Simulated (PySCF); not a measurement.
Gas-phase reaction: SiHCl + 2 H ⇌ SiH3Cl

Energies from PySCF, thermal terms from the rigid-rotor harmonic-oscillator model, ideal gas at 1 bar. † marks an energy on the PBE0/def2-TZVP geometry and frequencies; other levels use their own. 6-31G* has spherical d functions here. Open shells (unrestricted): H (multiplicity 2); the rest are closed-shell singlets. B3LYP is the form with VWN-RPA correlation. SiHCl: computed as isolated molecules; such fragments, hydroxides, amides, oligomers or adducts are transient or little studied in the gas.

B3LYP/6-31G* gives ΔH°(298 K) = -622 kJ.

Problem. What do LDA/def2-TZVP†, PBE0/def2-SVP†, PBE0/def2-TZVP give?

Solution. LDA/def2-TZVP†: -665 kJ; PBE0/def2-SVP†: -615 kJ; PBE0/def2-TZVP: -619 kJ. For scale, ΔH°(298 K) is -622 kJ at this level, -624 kJ at ωB97M-V/def2-TZVP†, and runs from -737 to -527 kJ over the 20 levels computed († marks an energy on the PBE0/def2-TZVP geometry).
